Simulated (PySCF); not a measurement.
Gas-phase reaction: CdF2 + 2 Cl ⇌ CdCl2 + F2

Method: PySCF energies plus ideal-gas RRHO corrections (1 bar). † marks an energy on the PBE0/def2-TZVP geometry and frequencies. CCSD(T) freezes the core. Open shells (unrestricted): Cl (multiplicity 2, electronic degeneracy 6); the rest are closed-shell singlets. Spin-orbit splitting is ignored; it lowers the true energy and changes the entropy of Cl. Cd: scalar-relativistic def2 core potential, no spin-orbit coupling. CCSD(T) isn't extrapolated to the basis-set limit; its ΔH°(298 K) is -28.1 kJ in def2-SVP and -40.0 kJ in def2-TZVPP. The harmonic model lacks anharmonicity and excited electronic states, which grow with temperature; levels with a mode under 35 cm⁻¹ are left out. Soft modes under 120 cm⁻¹ make the harmonic entropy rough for CdCl2.

ΔH° and ΔS° at 298 K: BLYP/def2-TZVP† -44 kJ, -111 J/K; CCSD(T)/def2-SVP† -28 kJ, -111 J/K; HF/def2-TZVP† 109 kJ, -111 J/K.

Question: With the heat capacities included, give log10 K (1 bar) at 600, 1000, 1600, 1800, 2000 K from BLYP/def2-TZVP†, CCSD(T)/def2-SVP†, HF/def2-TZVP†.

Answer: 
```csv
T (K),BLYP/def2-TZVP†,CCSD(T)/def2-SVP†,HF/def2-TZVP†
600,-2.1,-3.4,-15.4
1000,-3.7,-4.5,-11.7
1600,-4.7,-5.2,-9.7
1800,-4.8,-5.3,-9.3
2000,-5.0,-5.4,-9.0
```
